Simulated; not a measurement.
Mean-square displacements in composition Al7Si, cell Al56Si8, held well above this temperature first, held near 2 GPa [in the run: mean temperature 1072 K (target 1060 K); density 2.40 g/cm³; mean pressure 1.4 GPa against a target of 2; one k-point, which a denser mesh shifts by -0.1 GPa in pressure and 0.10 eV/Å in forces], at 1072 K. All values below come from PBE (plane waves, PAW).

```csv
t (ps),MSD Al (Å²),MSD Si (Å²)
0.024,0.052,0.050
0.034,0.098,0.093
0.052,0.195,0.184
0.076,0.322,0.309
0.112,0.489,0.495
0.166,0.722,0.784
0.244,1.04,1.19
0.358,1.50,1.73
0.526,2.13,2.51
0.772,3.11,3.60
1.136,4.62,5.20
1.668,6.63,7.65
2.450,9.54,11.7
3.600,13.8,16.2
```

Task: Which species diffuse, and with what coefficients (D = slope/6 at long times)?

Result: All species diffuse (liquid). D(Al) = 6.1 × 10⁻⁵ cm²/s (± 20 % between four groups of atoms); D(Si) = 7.5 × 10⁻⁵ cm²/s (± 31 % between four groups of atoms) (1 Å²/ps = 10⁻⁴ cm²/s; fit over 20 to 60 % of the run; no finite-size correction, which would raise a liquid's D by some tens of per cent).
